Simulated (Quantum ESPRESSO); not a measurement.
Quantum ESPRESSO run on ZnSe (F-43m, 2 atoms in the cell): zone-centre phonon calculation.

Computed with LDA (PZ), GBRV 1.5 ultrasoft (LDA) pseudopotentials (plane waves; Quantum ESPRESSO).

```
CELL_PARAMETERS angstrom
      0.00000     2.82083     2.82083
      2.82083     0.00000     2.82083
      2.82083     2.82083     0.00000
ATOMIC_POSITIONS crystal
  Zn 0.00000 0.00000 0.00000
  Se 0.25000 0.25000 0.25000
```

Reference input (self-consistent single point, DFT, LDA (PZ), plane waves, GBRV 1.5 ultrasoft (LDA) pseudopotentials): ecutwfc = 50 Ry; ecutrho = 250 Ry; occupations = smearing; smearing = fd; degauss = 0.000734986 Ry; potentials = {Zn: zn_lda_v1.uspp.F.UPF, Se: se_lda_v1.uspp.F.UPF}; K_POINTS = automatic 8 8 8 0 0 0; conv_thr = 1e-10 Ry; mixing_beta = 0.7. This run's input differs from it in these lines:

```diff
@@ -14,7 +14,6 @@
     ntyp = 2
-    ecutwfc = 50
-    ecutrho = 250
-    occupations = 'smearing'
-    smearing = 'fd'
-    degauss = 0.000734986
+    ecutwfc = 60
+    ecutrho = 300
+    occupations = 'fixed'
+    nbnd = 19
 /
```

Step 2 (ph.x):

```fortran
phonons at the zone centre
&inputph
    prefix = 'znse'
    outdir = './tmp'
    tr2_ph = 1.0d-14
    fildyn = 'dyn.G'
    epsil = .true.
/
0.0 0.0 0.0
```

Step 3 (dynmat.x):

```fortran
&input
    fildyn = 'dyn.G'
    asr = 'crystal'
/
```

Output (repeated stretches shortened):

Output of step 1:

```
     Self-consistent Calculation

     iteration #  1     ecut=    60.00 Ry     beta= 0.70

---- Real-time Memory Report at c_bands before calling an iterative solver
           130 MiB given to the printing process from OS
            48 MiB allocation reported by mallinfo(arena+hblkhd)
------------------

     Threshold (ethr) on eigenvalues was too large:
     Diagonalizing with lowered threshold

---- Real-time Memory Report at c_bands before calling an iterative solver
           155 MiB given to the printing process from OS
            53 MiB allocation reported by mallinfo(arena+hblkhd)
------------------

   [... lines left out ...]

---- Real-time Memory Report at c_bands before calling an iterative solver
           164 MiB given to the printing process from OS
            61 MiB allocation reported by mallinfo(arena+hblkhd)
------------------

     total energy              =    -504.52693036 Ry
     estimated scf accuracy    <          6.3E-10 Ry

     iteration #  8     ecut=    60.00 Ry     beta= 0.70

---- Real-time Memory Report at c_bands before calling an iterative solver
           164 MiB given to the printing process from OS
            61 MiB allocation reported by mallinfo(arena+hblkhd)
------------------
     End of self-consistent calculation

     highest occupied, lowest unoccupied level (ev):     6.2157    7.2954

!    total energy              =    -504.52693036 Ry
     estimated scf accuracy    <          1.0E-11 Ry

     convergence has been achieved in   8 iterations

     Forces acting on atoms (cartesian axes, Ry/au):

     atom    1 type  1   force =     0.00000000   -0.00000000    0.00000000
     atom    2 type  2   force =     0.00000000    0.00000000    0.00000000

     Total force =     0.000000     Total SCF correction =     0.000000

          total   stress  (Ry/bohr**3)                   (kbar)     P=      -24.82
  -0.00016873  -0.00000000  -0.00000000          -24.82       -0.00       -0.00
  -0.00000000  -0.00016873  -0.00000000           -0.00      -24.82       -0.00
  -0.00000000  -0.00000000  -0.00016873           -0.00       -0.00      -24.82

   JOB DONE.
```

Output of step 2:

```
     Reading xml data from directory:

     ./tmp/znse.save/

     G-vector sticks info
     --------------------
     sticks:   dense  smooth     PW     G-vecs:    dense   smooth      PW
     Sum        1159     931    283                26469    18907    3119

     Reading collected, re-writing distributed wavefunctions in ./tmp/

     Number and degeneracy of irreps per q-point
       N         xq(1)         xq(2)         xq(3)   N irreps
       1   0.000000000   0.000000000   0.000000000       2
        3   3

     Calculation of q =    0.0000000   0.0000000   0.0000000

     phonons at the zone centre

     bravais-lattice index     =            0
     lattice parameter (alat)  =       7.5386  a.u.
     unit-cell volume          =     302.9389 (a.u.)^3
   [... lines left out ...]
     Q(r) pseudized with  8 coefficients,  rinner =    1.300   1.300   1.300
                                                       1.300   1.300

     Mode symmetry, T_d (-43m)  point group:

     Electric field:
     Dielectric constant
     Born effective charges as d Force / d E

     Atomic displacements:
     There are    2 irreducible representations

     Representation     1      3 modes -  To be done

     Representation     2      3 modes -  To be done

     Alpha used in Ewald sum =   2.8000
     Electric Fields Calculation

      iter #   1   av.it.:   9.5
      thresh= 1.000E-02 alpha_mix =  0.700 |ddv_scf|^2 =  1.337E-07

      iter #   2   av.it.:  20.4
      thresh= 3.657E-05 alpha_mix =  0.700 |ddv_scf|^2 =  7.181E-09

   [... 3 blocks of this kind left out ...]

      iter #   6   av.it.:  20.7
      thresh= 2.441E-08 alpha_mix =  0.700 |ddv_scf|^2 =  1.301E-16

     End of electric fields calculation
          Dielectric constant in cartesian axis

          (       8.864367054       0.000000000       0.000000000 )
          (       0.000000000       8.864367054       0.000000000 )
          (      -0.000000000       0.000000000       8.864367054 )

          Effective charges (d Force / dE) in cartesian axis without acoustic sum rule applied (asr)

           atom    1  Zn    Mean Z*:        2.04930
      Ex  (        2.04930       -0.00000       -0.00000 )
      Ey  (       -0.00000        2.04930       -0.00000 )
      Ez  (       -0.00000       -0.00000        2.04930 )
           atom    2  Se    Mean Z*:       -2.10677
      Ex  (       -2.10677        0.00000        0.00000 )
      Ey  (        0.00000       -2.10677       -0.00000 )
      Ez  (        0.00000       -0.00000       -2.10677 )

          Effective charges Sum: Mean:       -0.05747
   [... lines left out ...]
     freq (    3) =       0.352794 [THz] =      11.767956 [cm-1]
     freq (    4) =       6.197067 [THz] =     206.711916 [cm-1]
     freq (    5) =       6.197067 [THz] =     206.711916 [cm-1]
     freq (    6) =       6.197067 [THz] =     206.711916 [cm-1]
 **************************************************************************

     Mode symmetry, T_d (-43m)  point group:

     freq (   1-   3) =         11.8  [cm-1]   --> T_2  G_15 P_4   I+R
     freq (   4-   6) =        206.7  [cm-1]   --> T_2  G_15 P_4   I+R
   JOB DONE.
```

Output of step 3:

```
     diagonalizing the dynamical matrix ...

 q =      0.00000000     0.00000000     0.00000000
 **************************************************************************
     freq (    1) =       0.000000 [THz] =       0.000001 [cm-1]
 (  0.275229   0.000000     0.286409  -0.000000     0.584994  -0.000000   )
 (  0.275229   0.000000     0.286409  -0.000000     0.584994  -0.000000   )
     freq (    2) =       0.000000 [THz] =       0.000003 [cm-1]
 ( -0.419578   0.000000    -0.407797   0.000000     0.397059   0.000000   )
 ( -0.419578   0.000000    -0.407797   0.000000     0.397059   0.000000   )
     freq (    3) =       0.000000 [THz] =       0.000004 [cm-1]
 (  0.498200   0.000000    -0.501668   0.000000     0.011219   0.000000   )
 (  0.498200   0.000000    -0.501668   0.000000     0.011219   0.000000   )
     freq (    4) =       6.189753 [THz] =     206.467923 [cm-1]
 ( -0.000000   0.000000     0.000000   0.000000    -0.770276   0.000000   )
 ( -0.000000   0.000000     0.000000   0.000000     0.637711   0.000000   )
     freq (    5) =       6.189753 [THz] =     206.467923 [cm-1]
 (  0.770276   0.000000     0.000000   0.000000     0.000000   0.000000   )

     Polarizability (A^3 units)
     multiply by 0.276132 for Clausius-Mossotti correction
        28.093920    0.000000   -0.000000
         0.000000   28.093920    0.000000
         0.000000    0.000000   28.093920

     IR activities are in (D/A)^2/amu units

# mode   [cm-1]    [THz]      IR
    1      0.00    0.0000    0.0000
    2      0.00    0.0000    0.0000
    3      0.00    0.0000    0.0000
    4    206.47    6.1898    2.7854
    5    206.47    6.1898    2.7854
    6    206.47    6.1898    2.7854

   JOB DONE.
```

The run converged in 8 iterations. 

Summary of the result:
| Property | Result |
|---|---|
| Free energy E − TS | -6864.4386 eV |
| Top of the valence band (on the code's own zero) | 6.22 eV |
| Gap on the k-point mesh | 1.08 eV |
| Pressure | -2.48 GPa |
| Zone-centre frequencies (cm⁻¹; negative means imaginary) | 0, 0, 0, 206, 206, 206 |
| ε∞ at this k-point mesh, which may be far from converged in small-gap cells (xx, yy, zz) | 8.86, 8.86, 8.86 |
| Born charges at this mesh (mean of the diagonal, e) | Zn 2.08, Se -2.08 |

The starting cell has typed, rounded lattice constants, without a prior relaxation at this level. Its lattice was rescaled by up to half a per cent. The frequencies listed for the zone centre hold no LO-TO term.
